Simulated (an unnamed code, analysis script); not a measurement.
# Stoner picture of YCo5, part 2 of 2

Wanted: E(M), the field that holds each moment, and the spin susceptibility of YCo5.

unnamed code; PBE, PAW set soft_2.

So far. Step 4 (Without spin): The free collinear run lies 819 meV below it. Step 6 (Total moment fixed at 1.035 μB): The energy is -64.2 meV from the state without spin, and the largest site carries 0.825 μB, while atom no. 4 (Co) stands against the total with -0.18 μB.

## 7. Total moment fixed at 2.07 μB

Level of this step: unnamed-code DFT, collinear, total moment fixed by two Fermi levels; PBE, PAW default (unnamed code).

Contents of input.yaml:

```yaml
crystal:
  lattice:
    - [4.942, 0.0, 0.0]
    - [-2.471, 4.2798975455, 0.0]
    - [0.0, 0.0, 3.976]
  atoms:
    - { symbol: "Y", position: [0.0, 0.0, 0.0] }
    - { symbol: Co, position: [0.3333333333, 0.6666666667, 0.0], spin: 0.414 }
    - { symbol: Co, position: [0.6666666667, 0.3333333333, 0.0], spin: 0.414 }
    - { symbol: Co, position: [0.5, 0.0, 0.5], spin: 0.414 }
    - { symbol: Co, position: [0.5, 0.5, 0.5], spin: 0.414 }
    - { symbol: Co, position: [0.0, 0.5, 0.5], spin: 0.414 }
magnetization:
  spin_polarized: true
  initial_magnetization: 2.07
  spin_locking: { lock_magnetization: hard }
kpoints:
  mp_grid: { grid: [9, 9, 10] }
hamiltonian:
  xc: pbe
scf:
  occupations: { method: fermi_dirac, width: 0.05 }
  max_iter: 120
  convergence: { dr2_threshold: 1.0e-08 }
basis:
  ecutwfc: 420.0
```

Run with:

```console
dft run input.yaml --threads 1 --pin off --max-ram 2560MiB --backend cpu --events-out ev --progress --plain --runs-dir out
```

Numbers of over 12 decimals in the logs are rounded to 6 here.

The log of the run:

```text
[...]
Crystal: 6 atoms, lattice volume = 84.097 Å³
Basis set: ecut = 420 eV, 1675 PW (Γ)
Bands: 59, of which v1, the nominal top of the filled ones, is band 48 counted from 1 (47 counted from 0)
Symmetry: 24 space group operations
[...]
k-points: 72 of 810
[...]
Starting moments: Σ|m| = 2.07 μB on 5 of 6 sites
[...]
Per-site moments (μB) at R_I (Å): [(-0.058859, 1.176972), (0.890960, 1.009355), (0.890960, 1.009355), (0.180617, 1.009355), (0.180617, 1.009355), (0.180617, 1.009355)]
Free energy (F): -29479.428634 eV
[...]
Internal energy: -29479.310872 eV  (E = F + TS)
E sigma→0 (E₀):  -29479.369753 eV
Entropy (-TS):   -0.117763 eV (-19.627 meV/atom)
Fermi energy:    15.339176 (↑ 15.242100, ↓ 15.436252) eV
[...]
[key lines of the parts left out:]
SCF converged after 17 iterations
Magnetization: 2.0700 μB (49.0350 up, 46.9650 down)
```

Run time: 2.7 min. Hardware: 1 thread of Arm Neoverse V1, shared host; peak memory 1.1 GiB.

The energy is -149 meV from the state without spin, and the largest site carries 0.891 μB.

## 8. Total moment fixed at 5.176 μB

input.yaml, the sections that differ from step 7:

```yaml
crystal:
  lattice:
    - [4.942, 0.0, 0.0]
    - [-2.471, 4.2798975455, 0.0]
    - [0.0, 0.0, 3.976]
  atoms:
    - { symbol: "Y", position: [0.0, 0.0, 0.0] }
    - { symbol: Co, position: [0.3333333333, 0.6666666667, 0.0], spin: 1.0352 }
    - { symbol: Co, position: [0.6666666667, 0.3333333333, 0.0], spin: 1.0352 }
    - { symbol: Co, position: [0.5, 0.0, 0.5], spin: 1.0352 }
    - { symbol: Co, position: [0.5, 0.5, 0.5], spin: 1.0352 }
    - { symbol: Co, position: [0.0, 0.5, 0.5], spin: 1.0352 }
magnetization:
  spin_polarized: true
  initial_magnetization: 5.176
  spin_locking: { lock_magnetization: hard }
# kpoints, hamiltonian, scf, basis: as in step 7
```

The log of the run:

```text
[...]
Crystal: 6 atoms, lattice volume = 84.097 Å³
Basis set: ecut = 420 eV, 1675 PW (Γ)
Bands: 61, of which v1, the nominal top of the filled ones, is band 48 counted from 1 (47 counted from 0)
Symmetry: 24 space group operations
[...]
k-points: 72 of 810
[...]
Starting moments: Σ|m| = 5.176 μB on 5 of 6 sites
[...]
Per-site moments (μB) at R_I (Å): [(-0.168048, 1.176972), (1.241735, 1.009355), (1.241735, 1.009355), (1.136273, 1.009355), (1.136273, 1.009355), (1.136273, 1.009355)]
Free energy (F): -29479.831889 eV
[...]
Internal energy: -29479.717532 eV  (E = F + TS)
E sigma→0 (E₀):  -29479.774710 eV
Entropy (-TS):   -0.114358 eV (-19.060 meV/atom)
Fermi energy:    15.445104 (↑ 15.283735, ↓ 15.606472) eV
[...]
[key lines of the parts left out:]
SCF converged after 17 iterations
Magnetization: 5.1760 μB (50.5880 up, 45.4120 down)
```

Wall time 92 s (1 thread); peak memory 0.73 GiB.

The energy is -552 meV from the state without spin, and the largest site carries 1.24 μB, while atom no. 1 (Y) stands against the total with -0.17 μB.

## 9. Total moment fixed at 9.317 μB

input.yaml, the sections that differ from step 8:

```yaml
crystal:
  lattice:
    - [4.942, 0.0, 0.0]
    - [-2.471, 4.2798975455, 0.0]
    - [0.0, 0.0, 3.976]
  atoms:
    - { symbol: "Y", position: [0.0, 0.0, 0.0] }
    - { symbol: Co, position: [0.3333333333, 0.6666666667, 0.0], spin: 1.8634 }
    - { symbol: Co, position: [0.6666666667, 0.3333333333, 0.0], spin: 1.8634 }
    - { symbol: Co, position: [0.5, 0.0, 0.5], spin: 1.8634 }
    - { symbol: Co, position: [0.5, 0.5, 0.5], spin: 1.8634 }
    - { symbol: Co, position: [0.0, 0.5, 0.5], spin: 1.8634 }
magnetization:
  spin_polarized: true
  initial_magnetization: 9.317
  spin_locking: { lock_magnetization: hard }
# kpoints, hamiltonian, scf, basis: as in step 8
```

The log of the run:

```text
[...]
Crystal: 6 atoms, lattice volume = 84.097 Å³
Basis set: ecut = 420 eV, 1675 PW (Γ)
Bands: 64, of which v1, the nominal top of the filled ones, is band 48 counted from 1 (47 counted from 0)
Symmetry: 24 space group operations
[...]
k-points: 72 of 810
[...]
Starting moments: Σ|m| = 9.317 μB on 5 of 6 sites
[...]
Per-site moments (μB) at R_I (Å): [(-0.048199, 1.176972), (1.888627, 1.009355), (1.888627, 1.009355), (1.902001, 1.009355), (1.902001, 1.009355), (1.902001, 1.009355)]
Free energy (F): -29479.600277 eV
[...]
Internal energy: -29479.526826 eV  (E = F + TS)
E sigma→0 (E₀):  -29479.563552 eV
Entropy (-TS):   -0.073451 eV (-12.242 meV/atom)
Fermi energy:    15.972517 (↑ 16.429107, ↓ 15.515927) eV
[...]
[key lines of the parts left out:]
SCF converged after 16 iterations
Magnetization: 9.3170 μB (52.6585 up, 43.3415 down)
```

Wall time 89 s (1 thread); peak memory 0.74 GiB.

The energy is -320 meV from the state without spin, and the largest site carries 1.90 μB.

5 more runs differ from these in the same keys alone and are tabled below.

## 10. No field, tight threshold

A field gives a second route to the same curve. A thousand tesla shift each spin by 58 meV, and the threshold is tightened so that small induced moments are resolved.

Contents of input.yaml:

```yaml
crystal:
  lattice:
    - [4.942, 0.0, 0.0]
    - [-2.471, 4.2798975455, 0.0]
    - [0.0, 0.0, 3.976]
  atoms:
    - { symbol: "Y", position: [0.0, 0.0, 0.0] }
    - { symbol: Co, position: [0.3333333333, 0.6666666667, 0.0], spin: 1.57 }
    - { symbol: Co, position: [0.6666666667, 0.3333333333, 0.0], spin: 1.57 }
    - { symbol: Co, position: [0.5, 0.0, 0.5], spin: 1.6 }
    - { symbol: Co, position: [0.5, 0.5, 0.5], spin: 1.6 }
    - { symbol: Co, position: [0.0, 0.5, 0.5], spin: 1.6 }
magnetization:
  spin_polarized: true
kpoints:
  mp_grid: { grid: [9, 9, 10] }
hamiltonian:
  xc: pbe
scf:
  occupations: { method: fermi_dirac, width: 0.05 }
  max_iter: 120
  convergence: { dr2_threshold: 1.0e-10 }
basis:
  ecutwfc: 420.0
```

The log of the run:

```text
[...]
Crystal: 6 atoms, lattice volume = 84.097 Å³
Basis set: ecut = 420 eV, 1675 PW (Γ)
Bands: 63, of which v1, the nominal top of the filled ones, is band 48 counted from 1 (47 counted from 0)
Symmetry: 24 space group operations
[...]
k-points: 72 of 810
[...]
Starting moments: Σ|m| = 7.94 μB on 5 of 6 sites
[...]
Per-site moments (μB) at R_I (Å): [(-0.186299, 1.176972), (1.568776, 1.009355), (1.568776, 1.009355), (1.598514, 1.009355), (1.598514, 1.009355), (1.598514, 1.009355)]
Free energy (F): -29480.099245 eV
[...]
Internal energy: -29480.016914 eV  (E = F + TS)
E sigma→0 (E₀):  -29480.058080 eV
Entropy (-TS):   -0.082331 eV (-13.722 meV/atom)
Fermi energy:    15.655861 eV
[...]
[key lines of the parts left out:]
SCF converged after 19 iterations
Magnetization: 7.1671 μB (51.5836 up, 44.4164 down)
```

The job ended after 1.7 min (1 thread; peak memory 0.77 GiB).

The net moment is 7.17 μB a cell.

## 11. Field of 1500 T

Edit input.yaml of step 10 so:

```diff
@@ -14,2 +14,3 @@
   spin_polarized: true
+  magnetic_field: 1500.0
 kpoints:
```

The log of the run:

```text
[...]
Crystal: 6 atoms, lattice volume = 84.097 Å³
Basis set: ecut = 420 eV, 1675 PW (Γ)
Bands: 63, of which v1, the nominal top of the filled ones, is band 48 counted from 1 (47 counted from 0)
Symmetry: 24 space group operations
[...]
k-points: 72 of 810
[...]
Starting moments: Σ|m| = 7.94 μB on 5 of 6 sites
[...]
Per-site moments (μB) at R_I (Å): [(-0.165162, 1.176972), (1.638586, 1.009355), (1.638586, 1.009355), (1.674147, 1.009355), (1.674147, 1.009355), (1.674147, 1.009355)]
Free energy (F): -29480.741656 eV
[...]
Internal energy: -29480.661179 eV  (E = F + TS)
E sigma→0 (E₀):  -29480.701418 eV
Entropy (-TS):   -0.080478 eV (-13.413 meV/atom)
Fermi energy:    15.719729 eV
[...]
[key lines of the parts left out:]
SCF converged after 20 iterations
Magnetization: 7.6357 μB (51.8178 up, 44.1822 down)
```

The job ended after 73 s (1 thread; peak memory 0.73 GiB).

The net moment is 7.64 μB a cell.

2 more runs differ from these in the same keys alone and are tabled below.

## 12. Analysis

Energy less the state without spin against total moment:

| total moment (μB/cell) | energy less the state without spin (meV/cell) |
| --- | --- |
| 0.00 | 0 |
| 1.03 | -64.2 |
| 2.07 | -149 |
| 3.11 | -262 |
| 4.14 | -396 |
| 5.18 | -552 |
| 6.21 | -727 |
| 7.25 | -818 |
| 8.28 | -686 |
| 9.32 | -320 |

The field that holds a moment is half the difference of the two Fermi levels over μB.

The field that holds the moment by total moment:

| total moment (μB/cell) | field that holds the moment (T) |
| --- | --- |
| 1.03 | -1101 |
| 2.07 | -1677 |
| 3.11 | -2090 |
| 4.14 | -2397 |
| 5.18 | -2788 |
| 6.21 | -2889 |
| 7.25 | 283 |
| 8.28 | 4479 |
| 9.32 | 7888 |

Site moments:

| total (μB) | Y no. 1 (μB) | Co no. 2 (μB) | Co no. 3 (μB) | Co no. 4 (μB) | Co no. 5 (μB) | Co no. 6 (μB) |
| --- | --- | --- | --- | --- | --- | --- |
| 1.035 | -0.0167 | 0.8247 | 0.8247 | -0.1803 | -0.1803 | -0.1803 |
| 2.07 | -0.0589 | 0.891 | 0.891 | 0.1806 | 0.1806 | 0.1806 |
| 3.106 | -0.0972 | 0.9987 | 0.9987 | 0.5076 | 0.5076 | 0.5076 |
| 4.141 | -0.1333 | 1.112 | 1.112 | 0.8277 | 0.8277 | 0.8277 |
| 5.176 | -0.168 | 1.242 | 1.242 | 1.136 | 1.136 | 1.136 |
| 6.211 | -0.1974 | 1.405 | 1.405 | 1.414 | 1.414 | 1.414 |
| 7.247 | -0.1833 | 1.581 | 1.581 | 1.612 | 1.612 | 1.612 |
| 8.282 | -0.1228 | 1.742 | 1.742 | 1.762 | 1.762 | 1.762 |
| 9.317 | -0.0482 | 1.889 | 1.889 | 1.902 | 1.902 | 1.902 |

Total moment against field:

| field (T) | total moment (μB/cell) |
| --- | --- |
| 0 | 7.17 |
| 300 | 7.25 |
| 600 | 7.34 |
| 1500 | 7.64 |

The curve is far from quadratic already at the first moment, so no Stoner or Landau analysis is made.

## 13. Summary of results

```json
{
 "state of the free run": "ferromagnetic",
 "net moment of the free run": "7.17 μB",
 "energy of the free run from the state without spin": "-819 meV a cell",
 "lowest of the fixed moments tried": "M = 7.247 μB, -818 meV",
 "dM/dB between 0 and 300 T": "0.283 μB a cell per 1000 T"
}
```

**Reading.** At this level the system is magnetic: the free run keeps 1.60 μB on the largest site. No other order was typed. Among the fixed moments, E(M) falls 818 meV below the state without spin and is lowest near 7.247 μB on this grid. The field acts on spins alone. The 13 fixed-moment and field runs took 21 min of wall time, added up. Energies are free energies at a smearing of 0.05 eV, and with partly filled levels differences shift, at times strongly, as the smearing goes to zero.

[Logs and program files are shortened in this print: banners, set-up blocks, solver, clock and traceback lines can be left out without a mark of their own.]

[Logs are printed without paths, hosts, clocks, repeated set-up lines and the standing remarks that a program may print on its own settings, such as how far it seeks lower states.]

[Hosts, paths, dates, database ids (printed as entryN), source tags and the programs' standing remarks are cut or masked in the printed files.]
